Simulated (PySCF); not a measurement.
Gas-phase reaction: 2 AlBr + 2 O ⇌ Br₂ + Al₂O₂

Method: PySCF energies (xtb for GFN2) plus ideal-gas RRHO corrections (1 bar). 'Table' is the NASA 1993 thermochemical table (part measured, part estimated). After a fit of one offset per element over all species, the range-separated, M06-2X, PBE0/def2-QZVP and CCSD(T)/def2-TZVPP enthalpies, where run, lie to one side of the table for AlBr (-34 kJ/mol), Al₂O₂ (+36 kJ/mol): a fault of the table's entry, another state or a shared error of the levels is possible; this was not checked at source. S°(298 K) at PBE0/def2-TZVP differs from the NASA 1993 table for Al₂O₂ (-11 J/mol/K); whether the harmonic model or the table's entry is off was not settled. † marks an energy on the PBE0/def2-TZVP geometry and frequencies; other levels use their own. MP2 and CCSD(T) freeze the core. 6-31G* has spherical d functions here. Open shells (unrestricted): O (multiplicity 3, electronic degeneracy 9); the rest are closed-shell singlets. GFN2 has no spin-polarisation term. Spin-orbit splitting is ignored; it lowers the true energy and changes the entropy of O. B3LYP is the form with VWN-RPA correlation. Br: all electrons, no relativistic terms. MP2 isn't extrapolated to the basis-set limit; its ΔH°(298 K) is -777.6 kJ in def2-SVP and -891.2 kJ in def2-TZVPP. CCSD(T) isn't extrapolated to the basis-set limit; its ΔH°(298 K) is -699.5 kJ in def2-SVP and -797.5 kJ in def2-TZVPP. The harmonic model lacks anharmonicity and excited electronic states, which grow with temperature; levels with a mode under 35 cm⁻¹ are left out. Strong static correlation: Al₂O₂. The table's entry may be an old estimate for AlBr, Al₂O₂ (not checked at source). Warning, large T1 diagnostic: Al₂O₂ (CCSD(T)/def2-TZVPP†).

| level | ΔH°(298 K), kJ | minus table | ΔG°(2000 K), kJ |
|---|---|---|---|
| table | -893.8 | - | -338.9 |
| B3LYP/def2-TZVP† | -797.5 | 96.3 | -211.4 |
| CCSD(T)/def2-TZVPP† | -797.5 | 96.3 | -211.4 |
| GFN2-xTB | -1788.7 | -894.9 | -1219.6 |
| HF/6-31G* | -153.0 | 740.8 | 436.1 |
| M06-2X/def2-TZVP† | -792.5 | 101.3 | -206.3 |
| MP2/def2-TZVPP† | -891.2 | 2.6 | -305.1 |
| PBE0/def2-SVP† | -750.2 | 143.6 | -164.1 |
| r2SCAN/def2-TZVP† | -856.5 | 37.3 | -270.3 |
| LDA/def2-TZVP† | -1113.1 | -219.3 | -526.9 |
